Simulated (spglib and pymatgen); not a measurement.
Space group I2₁3 (No. 199); a = 8.008 Å, b = 8.008 Å, c = 8.008 Å, α = 90.00°, β = 90.00°, γ = 90.00°

```csv
atom,site,symmetry,x,y,z
K,8a,.3.,0.2534,0.2534,0.2534
Ge,8a,.3.,0.0174,0.0174,0.0174
O,12b,2..,0.0039,0.5000,0.2500
```

In the conventional cell, repeated periodically, the Ge atom at (0.0174, 0.0174, 0.0174) of the first cell is removed; no atom relaxes.

Task: Which space group has the crystal after this change?

Result: Trigonal, point group 3 (order 3, from 12), Pearson symbol hR27. Sites in one of the equivalent settings:

Space group R3, hexagonal axes (No. 146); a = 11.3252 Å, b = 11.3252 Å, c = 13.8705 Å, α = 90.00°, β = 90.00°, γ = 120.00°

```csv
atom,site,symmetry,x,y,z
K,3a,3.,0.0000,0.0000,0.2534
K,9b,1,0.4977,0.0023,0.2489
Ge,9b,1,0.3217,0.1783,0.1609
O,9b,1,0.1680,0.0820,0.5820
O,9b,1,0.2487,0.2474,0.2513
K,3a,3.,0.0000,0.0000,0.7534
K,9b,1,0.1644,0.3356,0.0822
Ge,3a,3.,0.0000,0.0000,0.5174
Ge,9b,1,0.1899,0.3449,0.3275
O,9b,1,0.1680,0.0820,0.0820
O,9b,1,0.6654,0.0846,0.0846
```

Structure: Materials Project mp-1211960, relaxed with DFT. By spglib and pymatgen, symprec 0.01 Å.
